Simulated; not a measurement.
# How fast states decay through MgH2Se2, part 2 of 3

Wanted: the relaxed cell of MgH2Se2, its band edges and its decay constants. It is built by putting Se for O in the MgH2O2 structure of space group P-3m1, with the volume rescaled by atomic radii. The parent structure comes from the Materials Project.

r2SCAN DFT, plane waves, PAW files (the session's first sound run).

So far, gap on the k-mesh (eV): step 3 (band edges) 3.36; step 4 (complex bands, plane (100), k-mesh 6×4×6) 3.35.

The structure was built from a prototype and need not be the compound's stable phase.

## (6) Complex bands, plane (110), k-mesh 4×10×10

The same for the (110) plane, at (0, 0) and (-0.0052, -0.1875), to see how the decay depends on direction.

The input, input.yaml:

```yaml
crystal:
  lattice:
    - [6.239099659, 0.0, 0.0]
    - [0.0, 7.25560711, 0.0]
    - [0.0, 3.627803555, 2.094513359]
  atoms:
    - { symbol: Mg, position: [0.0, 0.0, 0.0] }
    - { symbol: H, position: [0.5587461778, 0.6666666667, 0.0] }
    - { symbol: H, position: [0.4412538222, 0.3333333333, 0.0] }
    - { symbol: Se, position: [0.7933847732, 0.6666666667, 0.0] }
    - { symbol: Se, position: [0.2066152268, 0.3333333333, 0.0] }
kpoints:
  mp_grid: { grid: [4, 10, 10] }
scf:
  occupations: { method: fixed }
hamiltonian:
  xc: r2scan
output:
  eigenvalues: true
  transmission:
    leads: [[0, 0]]
    kpoints: [[0.0, 0.0], [-0.0052, -0.1875]]
    e_range: [-1.0, 4.35]
    de: 0.09
```

Started as:

```sh
dft run input.yaml --threads 2 --pin off --max-ram 4096MiB --backend cpu --events-out ev --progress --plain --runs-dir out
```

Run time: 2.8 min. Hardware: 2 threads of Arm Neoverse V2, shared host; peak memory 1.8 GiB; 5.5 min of CPU time.

Numbers from this step:

```
free energy                                               : -12917.3285 eV
gap on the k-mesh                                         : 3.354 eV
decay constant at the filling level, zone centre          : 0.2229 Å⁻¹
decay constant at the filling level, slowest listed point : 0.2229 Å⁻¹
```

K parallel (0, 0); values up to 1.5 1/Å, a degenerate pair printed once or twice; energies at which all values exceed this have no row. The Im kz of the slowest decaying states by energy, zero at the highest filled level on the SCF mesh:

```
energy (eV)  decay 1 (Å⁻¹)  decay 2 (Å⁻¹)  decay 3 (Å⁻¹)  decay 4 (Å⁻¹)
    -1.0000          0.263          0.813          0.848          0.964
    -0.7300         0.0620          0.105          0.289          0.772
    -0.4600          0.140          0.306          0.369          0.645
    -0.2800          0.155          0.314          0.542          0.797
    -0.0100         0.0595         0.0919          0.120          0.322
     0.2600          0.141          0.175          0.325          0.327
     0.5300          0.177          0.220          0.329          0.339
     0.7100          0.194          0.242          0.321          0.329
     0.9800          0.210          0.267          0.313          0.326
     1.2500          0.219          0.284          0.309          0.321
     1.5200          0.223          0.297          0.303          0.314
     1.7900          0.222          0.296          0.304          0.306
     1.9700          0.218          0.289          0.296          0.310
     2.2400          0.208          0.276          0.283          0.313
     2.5100          0.192          0.259          0.266          0.313
     2.7800          0.168          0.236          0.245          0.311
     2.9600          0.144          0.217          0.229          0.307
     3.2300         0.0850          0.180          0.200          0.300
     3.5000          0.123          0.162          0.290          0.506
     3.7700          0.106          0.276          0.478          0.493
     4.0400          0.258          0.445          0.453          0.574
     4.2200          0.243          0.420          0.423          0.557
```

K parallel (-0.0052, -0.1875); values up to 1.5 1/Å, a degenerate pair printed once or twice; energies at which all values exceed this have no row. Table of Im kz of the slowest decaying states by energy, zero at the highest filled level on the SCF mesh:

```
energy (eV)  decay 1 (Å⁻¹)  decay 2 (Å⁻¹)  decay 3 (Å⁻¹)  decay 4 (Å⁻¹)
    -1.0000         0.0680          0.281          0.352          0.826
    -0.7300         0.0880          0.303          0.469          0.822
    -0.4600          0.100          0.318          0.519          0.817
    -0.2800         0.0774          0.325          0.539          0.812
    -0.0100         0.0534         0.0830          0.333          0.560
     0.2600          0.158          0.172          0.282          0.337
     0.5300          0.197          0.219          0.338          0.415
     0.7100          0.215          0.241          0.338          0.500
     0.9800          0.234          0.266          0.336          0.409
     1.2500          0.246          0.284          0.331          0.378
     1.5200          0.253          0.296          0.325          0.360
     1.7900          0.255          0.303          0.318          0.345
     1.9700          0.254          0.302          0.315          0.335
     2.2400          0.249          0.291          0.316          0.320
     2.5100          0.239          0.276          0.302          0.316
     2.7800          0.224          0.257          0.282          0.313
     2.9600          0.209          0.242          0.266          0.310
     3.2300          0.178          0.215          0.236          0.302
     3.5000          0.127          0.180          0.198          0.292
     3.7700          0.133          0.140          0.279          0.362
     4.0400         0.0350          0.260          0.307          0.483
     4.2200          0.245          0.258          0.456          0.544
```

At the listed wavevectors the last open channel is at -0.01 eV and the next at +3.41 eV on the grid. At +1.70 eV, the grid energy nearest the filling level (the middle of the gap on the SCF mesh), the slowest state at the listed wavevectors decays with κ = 0.223 Å⁻¹, its amplitude falling by e over 4.5 Å; the first such run, plane (100), gave 0.227 Å⁻¹.

## (7) Band edges at another level, cutoff 900 eV

This step: r2SCAN DFT, plane waves, JTH PAW files.

The edges again with JTH files, at the same atoms. Against that run the cutoff is 900 eV against 500.

The input, input.yaml:

```yaml
crystal:
  lattice:
    - [4.1890267181, 0.0, 0.0]
    - [-2.0945133591, 3.627803555, 0.0]
    - [0.0, 0.0, 6.2390996593]
  atoms:
    - { symbol: Mg, position: [0.0, 0.0, 0.0] }
    - { symbol: H, position: [0.6666666667, 0.3333333333, 0.5587461778] }
    - { symbol: H, position: [0.3333333333, 0.6666666667, 0.4412538222] }
    - { symbol: Se, position: [0.6666666667, 0.3333333333, 0.7933847732] }
    - { symbol: Se, position: [0.3333333333, 0.6666666667, 0.2066152268] }
kpoints:
  mp_grid: { grid: [8, 8, 4] }
  band_path: { path: [VBM, CBM], npoints: 30 }
scf:
  occupations: { method: fixed }
hamiltonian:
  xc: r2scan
  pseudopotentials: { kind: paw, source: jth }
output:
  eigenvalues: true
```

Wall time 25 s (2 threads); peak memory 1.2 GiB.

Numbers from this step:

```yaml
free_energy: -7130.8951 eV
fermi_energy: 2.542 eV
gap_on_the_k_mesh: 3.374 eV
gap_on_path: 3.363 eV, by band count; negative where bands overlap
direct_gap_on_path: 3.421 eV
```

Electronic bands along the path, in eV, zero at the Fermi level (highest filled level under fixed occupations); v1 is the highest filled band, c1 the lowest empty one:

```
  point     v4     v3     v2     v1    c1    c2    c3    c4
    VBM  -1.76  -1.14  -0.91   0.01  4.37  4.55  5.93  7.35
halfway  -1.08  -0.89  -0.34  -0.01  3.74  3.99  5.97  7.55
    CBM  -0.77  -0.77  -0.05  -0.05  3.37  3.69  6.04  7.61
```

The searched edges give 3.36 eV, against 3.37 eV on the mesh.

## (8) Complex bands at another level, cutoff 900 eV

This step: r2SCAN DFT, plane waves, JTH PAW files; complex bands by layer matching along the plane's normal.

The complex bands at that level, over its own gap, at (0, 0) and (0.1875, -0.0052).

The input, input.yaml:

```yaml
crystal:
  lattice:
    - [4.189026718, 0.0, 0.0]
    - [0.0, 6.239099659, 0.0]
    - [2.094513359, 0.0, 3.627803555]
  atoms:
    - { symbol: Mg, position: [0.0, 0.0, 0.0] }
    - { symbol: H, position: [0.6666666667, 0.5587461778, 0.6666666667] }
    - { symbol: H, position: [0.3333333333, 0.4412538222, 0.3333333333] }
    - { symbol: Se, position: [0.6666666667, 0.7933847732, 0.6666666667] }
    - { symbol: Se, position: [0.3333333333, 0.2066152268, 0.3333333333] }
kpoints:
  mp_grid: { grid: [6, 4, 6] }
scf:
  occupations: { method: fixed }
hamiltonian:
  xc: r2scan
  pseudopotentials: { kind: paw, source: jth }
output:
  eigenvalues: true
  transmission:
    leads: [[0, 0]]
    kpoints: [[0.0, 0.0], [0.1875, -0.0052]]
    e_range: [-1.0, 4.36]
    de: 0.11
```

Elapsed: 2.4 min, on 2 threads; peak memory 2.4 GiB.

This step gave:

| Quantity | Value |
| --- | --- |
| free energy | -7130.8946 eV |
| Fermi energy | 2.552 eV |
| gap on the k-mesh | 3.364 eV |
| level to which the leads are filled | 1.682 eV from the Fermi level |
| decay constant at the filling level, zone centre | 0.2271 Å⁻¹ |
| decay constant at the filling level, slowest listed point | 0.2271 Å⁻¹ |

K parallel (0, 0); values up to 1.5 1/Å, a degenerate pair printed once or twice; energies at which all values exceed this have no row. Im kz of the slowest decaying states against energy, zero at the highest filled level on the SCF mesh:

```
energy (eV)  decay 1 (Å⁻¹)  decay 2 (Å⁻¹)  decay 3 (Å⁻¹)  decay 4 (Å⁻¹)
      -1.00          0.755          0.914          0.936           1.06
      -0.78        0.00721         0.0110          0.685          0.916
      -0.45          0.154          0.210          0.541          0.886
      -0.23          0.193          0.209          0.369          0.866
      -0.01         0.0592          0.222          0.845          0.967
       0.10          0.106          0.233          0.266          0.834
       0.32          0.155          0.253          0.404          0.813
       0.54          0.184          0.268          0.472          0.790
       0.87          0.210          0.283          0.534          0.755
       1.09          0.220          0.289          0.561          0.731
       1.42          0.227          0.293          0.590          0.692
       1.64          0.227          0.291          0.603          0.664
       1.86          0.224          0.287          0.613          0.635
       2.19          0.213          0.275          0.588          0.622
       2.41          0.201          0.263          0.554          0.626
       2.74          0.174          0.238          0.497          0.627
       2.96          0.146          0.215          0.453          0.627
       3.18          0.103          0.185          0.404          0.624
       3.51          0.114           0.31          0.618          0.630
       3.73          0.220          0.604          0.613          0.740
       4.06          0.562          0.602          0.676          0.875
       4.28          0.533          0.593          0.628          0.837
```

K parallel (0.1875, -0.0052); values up to 1.5 1/Å, a degenerate pair printed once or twice; energies at which all values exceed this have no row. Im kz of the slowest decaying states against energy, zero at the highest filled level on the SCF mesh:

```
energy (eV)  decay 1 (Å⁻¹)  decay 2 (Å⁻¹)  decay 3 (Å⁻¹)  decay 4 (Å⁻¹)
      -1.00         0.0422         0.0431          0.383          0.870
      -0.78          0.168          0.169          0.189          0.893
      -0.56         0.0204          0.267          0.268          0.885
      -0.34         0.0817          0.333          0.333          0.870
      -0.12         0.0554          0.377          0.377          0.856
      -0.01          0.393          0.393          0.849          0.955
       0.10          0.118          0.118          0.406          0.406
       0.32          0.197          0.197          0.427          0.427
       0.43          0.222          0.222          0.434          0.435
       0.65          0.260          0.260          0.446          0.447
       0.87          0.288          0.288          0.454          0.455
       1.09          0.309          0.310          0.459          0.459
       1.31          0.326          0.327          0.461          0.461
       1.53          0.338          0.339          0.460          0.461
       1.75          0.348          0.349          0.458          0.458
       1.97          0.354          0.355          0.453          0.454
       2.19          0.357          0.359          0.447          0.447
       2.41          0.359          0.360          0.439          0.439
       2.63          0.357          0.359          0.428          0.429
       2.85          0.353          0.355          0.416          0.416
       2.96          0.350          0.352          0.409          0.409
       3.18          0.342          0.345          0.393          0.393
       3.40          0.331          0.334          0.373          0.374
       3.62          0.316          0.320          0.349          0.350
       3.84          0.292          0.303          0.320          0.320
       4.06          0.183          0.281          0.282          0.348
       4.28          0.224          0.229          0.371          0.398
```

At the listed wavevectors the last open channel is at -0.01 eV and the next at +3.40 eV on the grid. At +1.64 eV, the grid energy nearest the filling level (the middle of the gap on the SCF mesh), the slowest state at the listed wavevectors decays with κ = 0.227 Å⁻¹, its amplitude falling by e over 4.4 Å; the first such run, plane (100), gave 0.227 Å⁻¹ over as many of its listed wavevectors.

(Part 2 of 3 ends here.)

[Logs are printed without paths, hosts, clocks, repeated set-up lines and the standing remarks that a program may print on its own settings, such as how far it seeks lower states.]

[Hosts, paths, dates, database ids (printed as entryN), source tags and the programs' standing remarks are cut or masked in the printed files.]
